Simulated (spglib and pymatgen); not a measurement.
HfH2: tetragonal, a = 3.4614 Å, b = 3.4614 Å, c = 4.2896 Å, α = 90.00°, β = 90.00°, γ = 90.00°.

Problem. Give the spacings of the planes (112) and (1 -1 1) and the angle between them.

Solution. d(112) = 1.613 Å, d(1 -1 1) = 2.126 Å, angle between normals 68.1°; both lie in the zone [3 1 -2].

Problem. Compute d for (2 3 -2) and (023) and their interplanar angle.

Solution. d(2 3 -2) = 0.876 Å, d(023) = 1.102 Å, angle between normals 80.3°; both lie in the zone [13 -6 4].

Problem. Compute d for (2 1 -1) and (110) and their interplanar angle.

Solution. d(2 1 -1) = 1.456 Å, d(110) = 2.448 Å, angle between normals 26.8°; both lie in the zone [1 -1 1].

The structure is the DFT-relaxed one (GGA, GGA+U or r2SCAN) of Materials Project entry mp-27731. Worked out with spglib and pymatgen to 0.01 Å.
